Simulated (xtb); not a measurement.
H2I2Si (SMILES I[SiH2]I), singlet, from a rough starting geometry; GFN2-xTB (xtb).

Input for xtb:
```
$ xtb mol.xyz --gfn 2 --opt vtight --json

# file mol.xyz
5

Si    -0.00087039    -0.20113448     0.01912942
I      2.06004528     1.21460116    -0.06244472
I     -2.02850392     1.17285983    -0.03189974
H     -0.01865821    -1.02447736     1.32005668
H     -0.00402010    -1.07946580    -1.19785545
```

Output, abridged:

```
   ID    Z sym.   atoms
    1   14 Si     1
    2   53 I      2, 3
    3    1 H      4, 5

           -------------------------------------------------
          |                Calculation Setup                |
           -------------------------------------------------

           -------------------------------------------------
          |                 G F N 2 - x T B                 |
           -------------------------------------------------

          ...................................................
          :                      SETUP                      :
          :.................................................:
          :  # basis functions                  32          :
          :  # atomic orbitals                  29          :
          :  # shells                           11          :
          :  # electrons                        20          :
          :  max. iterations                   250          :
          :  Hamiltonian                  GFN2-xTB          :
          :  restarted?                      false          :
          :  GBSA solvation                  false          :
          :  PC potential                    false          :
          :  electronic temp.          300.0000000     K    :
          :  accuracy                    1.0000000          :
          :  -> integral cutoff          0.2500000E+02      :
          :  -> integral neglect         0.1000000E-07      :
          :  -> SCF convergence          0.1000000E-05 Eh   :
          :  -> wf. convergence          0.1000000E-03 e    :
          :  Broyden damping             0.4000000          :
          :  net charge                          0          :
          :  unpaired electrons                  0          :
          ...................................................

 iter      E             dE          RMSdq      gap      omega  full diag
   1    -10.3597369 -0.103597E+02  0.101E+01    5.99       0.0  T
   2    -10.4156284 -0.558915E-01  0.716E+00    4.00       1.0  T
   3    -10.4746795 -0.590511E-01  0.385E+00    5.24       1.0  T
   4    -10.4826129 -0.793334E-02  0.174E+00    4.79       1.0  T
   5    -10.4841797 -0.156685E-02  0.115E+00    5.04       1.0  T
   6    -10.4847286 -0.548865E-03  0.631E-01    5.01       1.0  T
   7    -10.4851897 -0.461143E-03  0.747E-01    4.88       1.0  T
   8    -10.4855718 -0.382069E-03  0.136E-01    4.96       1.0  T
   9    -10.4855719 -0.869472E-07  0.671E-02    4.95       1.0  T
  10    -10.4855739 -0.206203E-05  0.292E-02    4.95       1.5  T
  11    -10.4855751 -0.117268E-05  0.128E-02    4.96       3.5  T
  12    -10.4855753 -0.195772E-06  0.796E-03    4.96       5.6  T
  13    -10.4855754 -0.121380E-06  0.399E-03    4.96      11.2  T
  14    -10.4855755 -0.305372E-07  0.189E-03    4.96      23.6  T
  15    -10.4855755  0.441362E-08  0.221E-03    4.96      20.2  T
  16    -10.4855755 -0.827191E-08  0.270E-04    4.96     165.9  T
  17    -10.4855755 -0.134692E-09  0.462E-05    4.96     967.3  T

   *** convergence criteria satisfied after 17 iterations ***

         :::::::::::::::::::::::::::::::::::::::::::::::::::::
         ::                     SUMMARY                     ::
         :::::::::::::::::::::::::::::::::::::::::::::::::::::
         :: total energy             -10.457717873583 Eh    ::
         :: gradient norm              0.042267504071 Eh/a0 ::
         :: HOMO-LUMO gap              4.955644552451 eV    ::
         ::.................................................::
         :: SCC energy               -10.485574341810 Eh    ::
         :: -> isotropic ES            0.020487262458 Eh    ::
         :: -> anisotropic ES         -0.000732408905 Eh    ::
         :: -> anisotropic XC         -0.005019239104 Eh    ::
         :: -> dispersion             -0.004631924204 Eh    ::
         :: repulsion energy           0.027856468227 Eh    ::
         :: add. restraining           0.000000000000 Eh    ::
[...]
 * total energy  :   -10.4611228 Eh     change        0.3163128E-04 Eh
 * total energy  :   -10.4618793 Eh     change       -0.7565673E-03 Eh
 * total energy  :   -10.4621524 Eh     change       -0.2730300E-03 Eh
 * total energy  :   -10.4621449 Eh     change        0.7499500E-05 Eh
 * total energy  :   -10.4621910 Eh     change       -0.4611461E-04 Eh
 * total energy  :   -10.4621623 Eh     change        0.2864628E-04 Eh
 * total energy  :   -10.4621937 Eh     change       -0.3141141E-04 Eh
 * total energy  :   -10.4621938 Eh     change       -0.9974680E-07 Eh
 * total energy  :   -10.4621970 Eh     change       -0.3145629E-05 Eh
 * total energy  :   -10.4621973 Eh     change       -0.2705280E-06 Eh
 * total energy  :   -10.4621977 Eh     change       -0.4908686E-06 Eh
 * total energy  :   -10.4621977 Eh     change       -0.4827791E-08 Eh
   *** GEOMETRY OPTIMIZATION CONVERGED AFTER 16 ITERATIONS ***
         :: total energy             -10.462197747339 Eh    ::
[...]
      -------------------------------------------------------------
         1        2.0000           -0.7929097             -21.5762
         2        2.0000           -0.7560627             -20.5735
         3        2.0000           -0.6984908             -19.0069
         4        2.0000           -0.4918253             -13.3832
         5        2.0000           -0.4758309             -12.9480
         6        2.0000           -0.4695872             -12.7781
         7        2.0000           -0.4358987             -11.8614
         8        2.0000           -0.4338860             -11.8066
         9        2.0000           -0.4324058             -11.7664
        10        2.0000           -0.4293402             -11.6829 (HOMO)
        11                         -0.2420952              -6.5877 (LUMO)
        12                         -0.2359288              -6.4199
        13                         -0.2015853              -5.4854
        14                         -0.1652778              -4.4974
        15                         -0.1047562              -2.8506
        16                         -0.0901323              -2.4526
        17                         -0.0423873              -1.1534
        18                          0.0071558               0.1947
        19                          0.0089551               0.2437
        20                          0.0105566               0.2873
        21                          0.0116441               0.3169
       ...                                ...                  ...
        29                          1.0530643              28.6553
      -------------------------------------------------------------
                  HL-Gap            0.1872449 Eh            5.0952 eV
             Fermi-level           -0.3357177 Eh           -9.1353 eV

     #   Z          covCN         q      C6AA      α(0)
     1  14 Si       3.574     0.509    98.315    19.070
     2  53 I        0.930    -0.175   384.908    33.868
     3  53 I        0.930    -0.175   384.905    33.868
     4   1 H        0.922    -0.079     4.892     3.459
     5   1 H        0.922    -0.079     4.892     3.459

 Mol. C6AA /au·bohr⁶  :       2860.342207
 Mol. C8AA /au·bohr⁸  :     225228.315764
 Mol. α(0) /au        :         93.722937

Wiberg/Mayer (AO) data.
largest (>0.10) Wiberg bond orders for each atom

 ---------------------------------------------------------------------------
     #   Z sym  total        # sym  WBO       # sym  WBO       # sym  WBO
 ---------------------------------------------------------------------------
     1  14 Si   3.919 --     3 I    1.090     2 I    1.090     5 H    0.869
                             4 H    0.869
     2  53 I    1.203 --     1 Si   1.090
     3  53 I    1.203 --     1 Si   1.090
     4   1 H    0.994 --     1 Si   0.869
     5   1 H    0.994 --     1 Si   0.869
 ---------------------------------------------------------------------------

Topologies differ in total number of bonds
Writing topology from bond orders to xtbtopo.mol

molecular dipole:
                 x           y           z       tot (Debye)
 q only:        0.001      -0.705       0.027
   full:        0.004      -1.977       0.075       5.029
molecular quadrupole (traceless):
                xx          xy          yy          xz          yz          zz
 q only:       -3.518      -0.013       0.760       0.026       0.056       2.758
  q+dip:      -13.921      -0.039       2.100       0.106       0.311      11.821
   full:      -12.718      -0.037       2.127       0.097       0.264      10.591

optimized geometry written to: xtbopt.xyz

           -------------------------------------------------
          | TOTAL ENERGY              -10.462197747339 Eh   |
          | GRADIENT NORM               0.000060397459 Eh/α |
          | HOMO-LUMO GAP               5.095193683451 eV   |
           -------------------------------------------------

normal termination of xtb
```
